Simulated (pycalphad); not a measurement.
Source of the numbers: pycalphad with the COST 507 light-alloy database (1999); pressure 1 atm. These are 1990s assessments: newer ones move some temperatures and phases. Phase fractions are per mole of atoms.

Q: Compare equilibrium and Scheil-Gulliver solidification of Al-17.7Zn (at.%).

A: Both start at the liquidus, 872 K. In full equilibrium the last liquid goes at 796 K (range 76 K), and at 775 K the alloy holds fcc. With no diffusion in the solid (Scheil-Gulliver, steps of 2 K) the liquid lasts to an invariant point at 654 K (range 218 K), where the last 0.05 of it freezes; the solid then holds fcc 0.96, hcp (Zn) 0.04.

```csv
"last step ahead of the change, T (K)",liquid left there,liquid composition there (at.%),solids forming below it
872,1.00,17.7 Zn,fcc
654,0.05,88.3 Zn,fcc + hcp (Zn)
```
Solids once formed stay as they are in this model, so peritectic reactions do not proceed; the changes are located to one step.
